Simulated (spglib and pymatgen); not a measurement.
Space group R-3, hexagonal axes (No. 148); a = b = 10.636 Å, c = 6.465 Å, α = β = 90.00°, γ = 120.00°

| atom | site | symmetry | x | y | z |
|---|---|---|---|---|---|
| Ca | 3a | -3. | 0.0000 | 0.0000 | 0.0000 |
| Mn | 9e | -1 | 0.0000 | 0.5000 | 0.0000 |
| Mn | 9d | -1 | 0.5000 | 0.5000 | 0.5000 |
| Mn | 3b | -3. | 0.0000 | 0.0000 | 0.5000 |
| O | 18f | 1 | 0.0486 | 0.2719 | 0.0820 |
| O | 18f | 1 | 0.1561 | 0.1444 | 0.3232 |

Task: Which reflections appear in the electron diffraction pattern down [010]?

Result: one of each Friedel pair, out to 0.76 1/Å (kinematic intensities, thin crystal, no double diffraction; above 0.5 % of the strongest):

```tsv
hkl	g (1/Å)	d (Å)	I (%)
2 0 -1	0.267	3.751	0.7
202	0.378	2.646	90
401	0.461	2.169	6.4
003	0.464	2.155	8.8
4 0 -2	0.533	1.876	100
303	0.567	1.764	2.7
502	0.625	1.601	1.7
104	0.628	1.592	1.2
600	0.651	1.535	59
2 0 -4	0.656	1.525	61
404	0.756	1.323	34
```

Structure: Materials Project mp-1105355, relaxed with DFT. Analysis: spglib and pymatgen, 0.01 Å.
